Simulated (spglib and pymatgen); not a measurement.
**LaHoS3 structure problem**

The cell below is in an arbitrary setting: basis, origin, orientation and order of atoms are not standard.

```xyz
40
Lattice="-6.8502 4.0106 -21.2551 0.0000 4.0106 0.0000 11.1012 -4.0106 0.0000" Properties=species:S:1:pos:R:3 pbc="T T T"
Ho     1.8311     1.1108    -2.1323
Ho    -0.0210     3.1161   -13.5420
Ho     6.1876     1.1108    -0.7188
Ho     3.6008     3.1161   -12.6791
Ho     3.8470     1.1108   -16.3860
Ho     8.1104    -0.8945    -7.0911
Ho     1.3657     3.1161    -5.6777
Ho    -3.6324     5.1214   -15.5230
La     2.7429     3.1161   -20.2013
La     0.5282     1.1108    -9.5610
La    -4.1816     3.1161   -19.5041
La    -0.2331     3.1161   -17.4105
La     9.2145    -0.8945    -3.1313
La    -3.4203     5.1214   -11.6546
La     5.0835     1.1108    -4.6787
La     4.7049     1.1108    -8.8638
S      7.7183     1.1108    -8.7830
S     -5.2096     3.1161   -16.6177
S     -0.3847     3.1161    -7.6331
S     -2.5179     5.1214   -17.9929
S      1.5562     1.1108   -12.4474
S      6.2681    -0.8945    -2.6977
S     -0.2705     3.1161   -20.2820
S      2.6758     1.1108    -6.7553
S      2.3766     3.1161   -15.2892
S      8.0299     1.1108    -5.1123
S      1.7120     1.1108   -18.2054
S     -0.7126     5.1214   -15.2850
S      4.7380     1.1108   -19.2086
S     -2.9408     3.1161   -13.7801
S      3.1276     3.1161    -3.6138
S      0.0691     1.1108    -4.1962
S      0.5210     3.1161    -1.0547
S     -1.1356     3.1161   -11.0722
S      5.4483    -0.8945    -6.7744
S      5.0712     1.1108   -13.7758
S      8.8498    -2.8998    -1.0355
S      5.7358    -0.8945   -10.8597
S      3.5814     1.1108    -0.1768
S      2.7099     3.1161    -9.8564
```

### Question
Reduce this cell to its standard setting and name the space group.

### Answer
Monoclinic, point group 2/m, Pearson symbol mP40; the primitive cell holds 40 atoms. Sites, in one of the equivalent choices of origin:

Space group P2₁/m (No. 11); a = 11.1012 Å, b = 4.0106 Å, c = 21.6760 Å, α = γ = 90.00°, β = 101.31°

| atom | site | symmetry | x | y | z |
|---|---|---|---|---|---|
| La | 2e | m | 0.3017 | 0.2500 | 0.2339 |
| La | 2e | m | 0.9083 | 0.2500 | 0.1354 |
| La | 2e | m | 0.6905 | 0.2500 | 0.2667 |
| La | 2e | m | 0.2000 | 0.7500 | 0.5364 |
| Ho | 2e | m | 0.5529 | 0.2500 | 0.5834 |
| Ho | 2e | m | 0.0292 | 0.7500 | 0.3501 |
| Ho | 2e | m | 0.1805 | 0.7500 | 0.0466 |
| Ho | 2e | m | 0.5223 | 0.7500 | 0.0872 |
| S | 2e | m | 0.0868 | 0.2500 | 0.9646 |
| S | 2e | m | 0.2049 | 0.2500 | 0.6350 |
| S | 2e | m | 0.2542 | 0.7500 | 0.3246 |
| S | 2e | m | 0.6350 | 0.2500 | 0.0356 |
| S | 2e | m | 0.4929 | 0.7500 | 0.2200 |
| S | 2e | m | 0.2526 | 0.2500 | 0.8272 |
| S | 2e | m | 0.1246 | 0.7500 | 0.1628 |
| S | 2e | m | 0.3570 | 0.2500 | 0.4863 |
| S | 2e | m | 0.0576 | 0.2500 | 0.4432 |
| S | 2e | m | 0.9634 | 0.2500 | 0.2705 |
| S | 2e | m | 0.5457 | 0.2500 | 0.3659 |
| S | 2e | m | 0.3423 | 0.2500 | 0.0981 |

The structure is the DFT-relaxed one (GGA, GGA+U or r2SCAN) of Materials Project entry mp-1200097. Worked out with spglib and pymatgen to 0.01 Å.
